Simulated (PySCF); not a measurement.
Gas-phase reaction: 2 AlCl2NH2 + Al2H6 + AlCl ⇌ 5 AlH2Cl + N2

Energies from PySCF, thermal terms from the rigid-rotor harmonic-oscillator model, ideal gas at 1 bar. † marks an energy on the PBE0/def2-TZVP geometry and frequencies; other levels use their own. CCSD(T) freezes the core. All species are closed-shell singlets. B3LYP is the form with VWN-RPA correlation. AlCl2NH2, Al2H6, AlH2Cl: computed as isolated molecules; such fragments, hydroxides, amides, oligomers or adducts are transient or little studied in the gas. CCSD(T) isn't extrapolated to the basis-set limit; its ΔH°(298 K) is 259.0 kJ in def2-SVP and 315.5 kJ in def2-TZVPP. The harmonic model lacks anharmonicity and excited electronic states, which grow with temperature; levels with a mode under 35 cm⁻¹ are left out.

```tsv
level	ΔE electronic, kJ	ΔH°(298 K), kJ	ΔS°(298 K), J/K	ΔG°(800 K), kJ
B3LYP/def2-TZVP†	356	297	309	53
CCSD(T)/def2-TZVPP†	375	316	309	72
PBE/def2-SVP	379	323	305	82
PBE0/def2-QZVP†	418	359	309	115
PBE0/def2-SVP†	396	337	309	93
PBE0/def2-TZVP	407	348	309	104
LDA/def2-TZVP†	514	455	309	211
```
ΔH° is lowest at B3LYP/def2-TZVP† and highest at LDA/def2-TZVP†. No reference value is set beside these.
